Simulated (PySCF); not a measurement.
Gas-phase reaction: GeHCl + 5 GeH3 = 2 Ge3H8 + Cl

Computed with PySCF and rigid-rotor harmonic-oscillator thermochemistry at 1 bar. † marks an energy on the PBE0/def2-TZVP geometry and frequencies; other levels use their own. 6-31G* has spherical d functions here. Open shells (unrestricted): GeH3 (multiplicity 2), Cl (multiplicity 2); the rest are closed-shell singlets. Spin-orbit splitting is ignored; it lowers the true energy and changes the entropy of Cl. B3LYP is the form with VWN-RPA correlation. Ge: all electrons, no relativistic terms. GeHCl, GeH3: computed as isolated molecules; such fragments, hydroxides, amides, oligomers or adducts are transient or little studied in the gas.

B3LYP/def2-TZVP† gives ΔH°(298 K) = -543 kJ.

Question: What do M06-2X/def2-TZVP†, LDA/def2-TZVP†, B3LYP/6-31G* give?

Answer: M06-2X/def2-TZVP†: -523 kJ; LDA/def2-TZVP†: -697 kJ; B3LYP/6-31G*: -549 kJ. For scale, ΔH°(298 K) is -543 kJ at this level, -593 kJ at ωB97M-V/def2-TZVP†, and runs from -697 to -429 kJ over the 18 levels computed.
